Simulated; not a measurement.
Input and output of a self-consistent single point for K2InAgI6 (Fm-3m, 10 atoms in the cell) (unnamed code).

Method: LDA (PW92), default PAW files made with PBE (plane waves; the unnamed code).

```
K2InAgI6
1.0
    0.00000     5.58279     5.58279
    5.58279     0.00000     5.58279
    5.58279     5.58279     0.00000
K Ag In I
2 1 1 6
Direct
  0.25000   0.25000   0.25000
  0.75000   0.75000   0.75000
  0.50000   0.50000   0.50000
  0.00000   0.00000   0.00000
  0.74910   0.25090   0.25090
  0.25090   0.74910   0.74910
  0.25090   0.74910   0.25090
  0.74910   0.25090   0.74910
  0.25090   0.25090   0.74910
  0.74910   0.74910   0.25090
```

Reference input (self-consistent single point, DFT, LDA (PW92), plane waves, default PAW files made with PBE): basis.ecutwfc = 30.9 Ry; kpoints.mp_grid.grid = 5 5 5; hamiltonian.xc = lda; hamiltonian.pseudopotentials = {kind: paw} (the program's default PAW files); scf.occupations.method = methfessel_paxton; scf.occupations.width = 0.02 Ry. This run's input differs from it in these lines:

```diff
@@ -30,2 +30,4 @@
     width: 0.02 Ry
+  convergence:
+    dr2_threshold: 1.0e-02 eV
 output:
```

The program printed (abridged):

```
SCF iter   1: F=—  HF=-60050.153486 eV  |F-HF|=—  |Δ(HF+E_count)|=         —  Δρ=5.96e-3  dr2=7.23e-2  ethr=1.77e-3  ⟨swp⟩=10.3  Hψ=4113  notcnv=0
all-band conjugate gradients solve this SCF's bands
preconditioner: auto → Resta (q_TF=auto, 2.376 Å⁻¹)
SCF iter   2: F=—  HF=-60050.136265 eV  |F-HF|=—  |Δ(HF+E_count)|=   1.72e-2  S|Δr|=    0.00e0  Δρ=2.70e-3  dr2=1.25e-2  ethr=4.76e-5  ⟨swp⟩=2.0  Hψ=1811  notcnv=0
SCF iter   3: F=-60050.133799 eV  HF=-60050.134491 eV  |F-HF|=6.92e-4  |Δ(HF+E_count)|=   1.77e-3  S|Δr|=    0.00e0  Δρ=1.19e-3  dr2=3.04e-3  ethr=6.58e-6  ⟨swp⟩=12.5  Hψ=5676  notcnv=0
solved again in the potential of the output density, not every published eigenvalue holds within its bar: 692 eigenvalues moved, the lowest at band 0 …
SCF 1 converged in 3 iterations: F = -60050.133799 eV  dr2 = 3.04e-3
Stability not checked (fill_not_monotonic)
Free energy (F): -60050.133799 eV
Internal energy: -60050.145250 eV  (E = F + TS)
E sigma→0 (E₀):  -60050.136661 eV
Entropy (-TS):   0.011451 eV (1.145 meV/atom)
Fermi energy:    6.315616 eV
--- Forces (eV/Å), atoms counted from 1 ---
  atom   1  K      0.00000000    -0.00000000     0.00000000
  atom   2  K      0.00000000     0.00000000    -0.00000000
  atom   3  Ag     0.00000000    -0.00000000     0.00000000
  atom   4  In     0.00000000    -0.00000000    -0.00000000
   [... lines left out ...]
  atom  10  I      0.00000000     0.00000000    -0.18757476
--- Stress (GPa, compression-positive) ---
        2.580135       0.000000      -0.000000
        0.000000       2.580135      -0.000000
       -0.000000       0.000000       2.580135
  P = ⅓ Tr σ = 2.5801 GPa (25.801 kbar)
  The stress holds the Pulay correction. Without it, at fixed plane waves, as pw.x and ABINIT print it: P = 2.5526 GPa
```

The run converged in 3 iterations. Against the reference run the free energy is nearly the same (within 1 meV/atom), the pressure stays at 2.58 GPa and the largest force goes from 0.178 to 0.188 eV/Å.

The starting cell was generated: these elements placed on a structure prototype, without a prior relaxation; it need not be a known phase or ordering of this composition. Its lattice was rescaled by a random factor within 2.5 % of one. The unnamed code's pressure includes its estimate of the finite-basis (Pulay) stress. The run gives no clean gap (levels at the Fermi energy touch, overlap or are partly filled at this smearing), which alone does not show that the compound is a metal.

Keys are those of the unnamed code.
